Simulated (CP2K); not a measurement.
Band structure of Li8PO3 (P1, 12 atoms in the cell).

```
Li8PO3
1.0
    5.03410     0.00000     0.00000
    0.00000     5.03410     0.00000
    0.00000     0.00000     5.03410
Li P O
8 1 3
Cartesian
  1.32669   1.35684   1.29344
  3.77483   3.70661   3.66859
  3.68010   1.39641   1.30716
  1.31170   3.68929   3.76205
  3.71606   3.68176   1.37511
  1.33211   1.30482   3.64728
  1.33059   3.74881   1.33219
  3.64744   1.29343   3.67586
 -0.01679   0.00445   0.01446
  0.00962   2.48682   2.48318
  2.56968  -0.03148   2.53558
  2.48848   2.53273   0.07561
```

Level of theory: CP2K 2026.2 with LDA (Pade form), GPW, DZVP-MOLOPT-SR-GTH basis, GTH-PADE potentials (GTH_POTENTIALS).

Settings: CUTOFF = 450 Ry; REL_CUTOFF = 50 Ry; SMEAR/METHOD = MARZARI_VANDERBILT; SIGMA = 0.1 eV; KPOINTS/SCHEME = MONKHORST-PACK 4 4 4; GAMMA_CENTERED = T; XC_FUNCTIONAL = PADE; Li/BASIS_SET = DZVP-MOLOPT-SR-GTH-q3; Li/POTENTIAL = GTH-PADE-q3; P/BASIS_SET = DZVP-MOLOPT-SR-GTH-q5; P/POTENTIAL = GTH-PADE-q5; O/BASIS_SET = DZVP-MOLOPT-SR-GTH-q6; O/POTENTIAL = GTH-PADE-q6; METHOD = GPW.

The starting cell comes from a database of computed structures (which also holds hypothetical and non-ambient phases and stackings), without a prior relaxation at this level. Its atoms were displaced at random from the sites of space group no. 221. Values carry the incompleteness of an atom-centred basis.

Levels in eV from the Fermi level, bands 21 to 26:
| point | 21 | 22 | 23 | 24 | 25 | 26 |
|---|---|---|---|---|---|---|
| Γ | -1.88 | 0.16 | 0.17 | 0.19 | 2.25 | 3.33 |
| X | -1.71 | -1.12 | -0.19 | -0.17 | 3.50 | 4.95 |
| M | -1.44 | -0.44 | -0.24 | -0.20 | 4.77 | 6.11 |
| R | -1.35 | 0.16 | 0.17 | 0.21 | 5.70 | 6.01 |

Bands cross the Fermi level along this path, so the cell is metallic at this level.

Higher empty bands are left out: an atom-centred basis made for the valence describes them poorly.
